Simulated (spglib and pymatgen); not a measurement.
**Cs(CoS)2: a form to analyse**

This cell was written in a non-standard basis with a shifted origin.

```yaml
crystal:
  lattice:
    - [-5.01323, -12.62767, -5.70597]
    - [-1.90369, 2.65594, -4.20520]
    - [4.82260, 5.96709, 1.58554]
  atoms:
    - { symbol: Co, position: [0.19631, 0.83477, 0.48491] }
    - { symbol: Co, position: [0.69631, 0.83477, 0.48491] }
    - { symbol: Co, position: [0.19631, 0.33477, 0.48491] }
    - { symbol: Co, position: [0.69631, 0.33477, 0.48491] }
    - { symbol: Cs, position: [0.69631, 0.58477, 0.98491] }
    - { symbol: Cs, position: [0.19631, 0.08477, 0.98491] }
    - { symbol: S, position: [0.03977, 0.58477, 0.98491] }
    - { symbol: S, position: [0.35285, 0.58477, 0.98491] }
    - { symbol: S, position: [0.53977, 0.08477, 0.98491] }
    - { symbol: S, position: [0.85285, 0.08477, 0.98491] }
```

### Question
What is the symmetry of this crystal? Give space group, standard cell and sites.

### Answer
Tetragonal, point group 4/mmm, Pearson symbol tI10; the primitive cell holds 5 atoms. Sites, in one of the equivalent choices of origin:

Space group I4/mmm (No. 139); a = b = 3.7658 Å, c = 14.7360 Å, α = β = γ = 90.00°

```tsv
atom	site	symmetry	x	y	z
Cs	2a	4/mmm	0.0000	0.0000	0.0000
Co	4d	-4m2	0.0000	0.5000	0.2500
S	4e	4mm	0.0000	0.0000	0.3435
```

Coordinates from mp-557018 of the Materials Project (computed, not measured). (spglib and pymatgen; tolerance 0.01 Å.)
